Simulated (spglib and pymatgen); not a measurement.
CoAgO2 structure problem

CoAgO$_{2}$: hexagonal, a = 2.8615 Å, b = 2.8615 Å, c = 12.2857 Å, α = 90.00°, β = 90.00°, γ = 120.00°.

### Question
Give the spacings of the planes (1 1 -1) and (1 -2 1) and the angle between them.

### Answer
d(1 1 -1) = 1.421 Å, d(1 -2 1) = 1.421 Å, angle between normals 120.4°; both lie in the zone [-1 -2 -3].

### Question
Compute d for (313) and (301) and their interplanar angle.

### Answer
d(313) = 0.678 Å, d(301) = 0.824 Å, angle between normals 14.9°; both lie in the zone [1 6 -3].

### Question
Give the spacings of the planes (0 2 -1) and (1 -1 2) and the angle between them.

### Answer
d(0 2 -1) = 1.233 Å, d(1 -1 2) = 2.298 Å, angle between normals 119.9°; both lie in the zone [3 -1 -2].

The structure is the DFT-relaxed one (GGA, GGA+U or r2SCAN) of Materials Project entry mp-19178. Worked out with spglib and pymatgen to 0.01 Å.
